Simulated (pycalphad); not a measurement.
Computed with pycalphad from the COST 507 light-alloy database (1999), at 1 atm. The data set is of 1999 and partly superseded. Amounts are mole fractions of atoms.

Task: Give the equilibrium state of Mg-1.56Zn-11.43Cu (at.%) at 500 K.

Result: 
```
T = 500.00 K, P = 101325 Pa, N = 1 mol of atoms
G = -21449 J/mol, H = 1674 J/mol, S = 46.25 J/(mol K)  (SER reference)
chemical potentials (J/mol): Mg -17795, Zn -47762, Cu -45671
phase             fraction      x(Mg)      x(Zn)      x(Cu)
HCP_A3              0.6555     0.9985     0.0015   7.08e-06
CUMG2               0.3022     0.6667       none     0.3333
LAVES_C15           0.0423     0.3339     0.3458     0.3203
```

Task: Give the equilibrium state of Mg-1.56Zn-11.43Cu (at.%) at 750 K.

Result: 
```
T = 750.00 K, P = 101325 Pa, N = 1 mol of atoms
G = -34677 J/mol, H = 15524 J/mol, S = 66.93 J/(mol K)  (SER reference)
chemical potentials (J/mol): Mg -30840, Zn -75772, Cu -58279
phase             fraction      x(Mg)      x(Zn)      x(Cu)
LIQUID              0.7345     0.8237     0.0208     0.1554
HCP_A3              0.2655     0.9984     0.0011    0.00044
```

Database names, with the compositions (at.%) that they take in these runs: CUMG2: Mg 67 Cu 33; LAVES_C15: Zn 32-36 Mg 33 Cu 30-34. HCP_A3 is hcp. An entry "none" or "no" means that the model of the phase leaves that element out.
